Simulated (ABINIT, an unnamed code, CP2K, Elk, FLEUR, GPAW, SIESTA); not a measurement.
RbBr (Fm-3m, 2 atoms in the cell) computed with different codes at matched settings

Self-consistent single point.

```
CELL_PARAMETERS angstrom
      0.00000     3.45249     3.45249
      3.45249     0.00000     3.45249
      3.45249     3.45249     0.00000
ATOMIC_POSITIONS crystal
  Rb 0.00000 0.00000 0.00000
  Br 0.50000 0.50000 0.50000
```

Shared settings, as the unnamed code writes them: kpoints.mp_grid.grid = 7 7 7; scf.occupations.method = fixed. Potentials and cutoffs stand in the table.

| code | model | pressure (GPa) | gap on the mesh (eV) | cutoff |
|---|---|---|---|---|
| SIESTA | GGA PBEsol, numerical atomic orbitals DZP, PseudoDojo PBEsol standard norm-conserving potentials (rewritten from UPF to PSML) | -0.38 | 4.080 | grid 350 Ry |
| GPAW | PBEsol, GPAW PAW datasets PBEsol (made by gpaw-setup) | -0.32 | 4.168 | 550 eV |
| ABINIT | PBEsol, PAW (JTH v2.0 PBE PAW, files made for PBE) | -0.27 | 4.155 | 40 Ry |
| Elk | PBEsol, all-electron FP-LAPW, Elk's shipped species files, APW+lo basis with extra local orbitals | – | 4.170 | rgkmax 8 |
| CP2K | PBEsol, GPW, DZVP-MOLOPT-SR-GTH basis, GTH-PBE potentials (GTH_POTENTIALS) | -0.04 | 4.166 | grid 500 Ry |
| unnamed code | PBEsol, default PAW files made with PBE | -0.35 | 4.165 | 30.9 Ry |
| FLEUR | PBEsol, all-electron FLAPW (FLEUR), scalar-relativistic valence | – | 4.165 | Kmax 4.5 1/bohr |

A dash marks a value that a program does not give, or that is left out as unsure.

Gaps are read on the mesh.

The spread over the programs that give each value: pressure within 0.34 GPa; gap on the mesh within 0.090 eV.

SIESTA and CP2K use small atom-centred bases, whose incompleteness enters pressures, forces and empty levels differently from a plane-wave cutoff. Elk and FLEUR treat all electrons, but the usual bases taken here (sphere radii, linearisation, local orbitals, empty states) were not tested for convergence, so the values are no reference for the others. The unnamed code's pressure is given at a fixed set of plane waves, as the other plane-wave codes print theirs.

The starting cell comes from a database of computed structures (which also holds hypothetical and non-ambient phases and stackings), without a prior relaxation at this level. Its lattice was rescaled by a random factor within 2.5 % of one.

Keys are those of the unnamed code.
